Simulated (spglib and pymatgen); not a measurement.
```
CELL_PARAMETERS angstrom
      4.21492     0.00000     0.00000
      0.00000     4.21492     0.00000
      0.00000     0.00000     4.21492
ATOMIC_POSITIONS crystal
  Ho 0.00000 0.00000 0.00000
  Al 0.00000 0.50000 0.50000
  Al 0.50000 0.00000 0.50000
  Al 0.50000 0.50000 0.00000
```

**Question.** Convert this structure to an XYZ file.

**Answer.** 
```xyz
4
Lattice="4.2149 0.0000 0.0000 0.0000 4.2149 0.0000 0.0000 0.0000 4.2149" Properties=species:S:1:pos:R:3 pbc="T T T"
Ho     0.0000     0.0000     0.0000
Al     0.0000     2.1075     2.1075
Al     2.1075     0.0000     2.1075
Al     2.1075     2.1075     0.0000
```

Structure: Materials Project mp-1877, relaxed with DFT. (spglib and pymatgen; tolerance 0.01 Å.)
